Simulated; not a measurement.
The system is Fe2As, space group P4/nmm.

It takes space group P4/nmm (No. 129, tetragonal). Conventional cell: a = 3.627 Å, b = 3.627 Å, c = 5.973 Å, α = 90.00°, β = 90.00°, γ = 90.00°. Nearest to Fe lie 4 As at 2.41 Å and 8 Fe at 2.56 to 2.68 Å. Fe has 5 As at 2.42 to 2.59 Å and 4 Fe at 2.68 Å nearest. As has 9 Fe at 2.41 to 2.59 Å nearest. Farther neighbours are not listed.

```
Fe As
1.0
     3.62700    0.00000    0.00000
     0.00000    3.62700    0.00000
     0.00000    0.00000   11.94600
Fe As
8 4
Cartesian
  0.0000 0.0000 0.0000
  0.0000 0.0000 5.9730
  1.8135 1.8135 0.0000
  1.8135 1.8135 5.9730
  0.0000 1.8135 1.9711
  0.0000 1.8135 7.9441
  1.8135 0.0000 4.0019
  1.8135 0.0000 9.9749
  0.0000 1.8135 4.3902
  0.0000 1.8135 10.3632
  1.8135 0.0000 1.5828
  1.8135 0.0000 7.5558
```

Level of theory: PBEsol; plane-wave spin-polarised DFT, collinear, default PAW files, exchange couplings from one run's states. Settings: cutoff 420 eV, 10×10×3 k-mesh, Fermi-Dirac occupations, smearing width 0.15 eV, search for lower states off, 10×10×3 mesh for the sums, bands up to c188, rigid moments, PAW set soft 2, starting moments -1.3 1.3 -1.3 1.3 -2.2 2.2 2.2 -2.2 0 0 0 0 μB. Functional: PBEsol. Couplings at rigid moments, which can miss size and sign. The cell is a database entry; whether it is the phase that this substance takes at low temperature was not checked, so the results belong to this structure alone. The program's own search for lower states was off in the run that this rests on.

The database entry behind the starting cell is an old determination (1935), so it need not match the best structure at ambient conditions.

In doubt: couplings from runs with rigid moments are approximate, which bears on exchange couplings and what follows from them.

Q: Predict the J_ij.

The strongest coupling is positive, which favours parallel moments, and the two atoms that it joins are parallel in this run. The largest J_ij, 8.19 meV, joins Fe and Fe at 2.56 Å; values above a tenth of it reach out to 5.97 Å.

Table of the J_ij, nearest shells first. Convention: E = -sum over ordered pairs i != j of J_ij e_i.e_j, unit vectors, each pair twice; J > 0 favours parallel moments.

```csv
from,to,distance (Å),count,J_ij (meV)
Fe1,Fe,2.56,4,8.19
Fe1,Fe,2.68,4,6.06
Fe5,Fe,3.27,4,-0.619
Fe3,Fe,3.63,4,-1.94
Fe5,Fe,3.63,4,-1.14
Fe3,Fe,4.39,4,-2.92
Fe1,Fe,4.51,8,0.947
Fe5,Fe,4.70,4,7.29
Fe3,Fe,5.13,4,-2.84
Fe5,Fe,5.13,4,1.66
Fe1,Fe,5.70,8,0.371
Fe1,Fe,5.73,8,-0.162
Fe1,Fe,5.79,4,0.103
Fe5,Fe,5.97,2,0.354
Fe1,Fe,5.97,2,2.05
```

Wall times in the study that this comes from, which may hold more runs than are used here (PBEsol, spin-polarised, Fe2As, cutoff 420 eV), all on 4 threads of Arm Neoverse V1, shared host:

| run | atoms | k-mesh | runs | wall time |
| --- | --- | --- | --- | --- |
| SCF | 6 | 10×10×6 | 2 | 30 s to 3.6 min each |
| SCF | 12 | 10×10×3 | 2 | 84 s to 4.9 min each |
| SCF, exchange couplings and bands, from a saved state | 12 | 10×10×3 | 1 | 15 min |
| SCF and magnetic anisotropy, from a saved state | 12 | 10×10×3 | 1 | 27 min |
| SCF, exchange couplings and bands, from a saved state | 6 | 10×10×6 | 1 | 92 s |

Each time is that of one step. Some steps read the files of earlier runs, which need not all be listed here.

[Logs and program files are shortened in this print: banners, set-up blocks, solver, clock and traceback lines can be left out without a mark of their own.]

[Logs are printed without paths, hosts, clocks, repeated set-up lines and the standing remarks that a program may print on its own settings, such as how far it seeks lower states.]

[Hosts, paths, dates, database ids (printed as entryN), source tags and the programs' standing remarks are cut or masked in the printed files.]

[Where a cell is said to come from a database of computed structures, the database is the Materials Project.]
